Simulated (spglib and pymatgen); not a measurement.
Space group Cmmm (No. 65); a = 3.1867 Å, b = 4.5968 Å, c = 4.4145 Å, α = β = γ = 90.00°

```tsv
atom	site	symmetry	x	y	z
Nb	2a	mmm	0.0000	0.0000	0.0000
Tc	2c	mmm	0.0000	0.5000	0.5000
```

Q: List all atoms of the conventional cell.

A: 4 atoms, in fractional coordinates:

```json
[
 {"atom": "Nb", "x": "0.0000", "y": "0.0000", "z": "0.0000"},
 {"atom": "Nb", "x": "0.5000", "y": "0.5000", "z": "0.0000"},
 {"atom": "Tc", "x": "0.0000", "y": "0.5000", "z": "0.5000"},
 {"atom": "Tc", "x": "0.5000", "y": "0.0000", "z": "0.5000"}
]
```

The structure is the DFT-relaxed one (GGA, GGA+U or r2SCAN) of Materials Project entry mp-1220323. (spglib and pymatgen; tolerance 0.01 Å.)
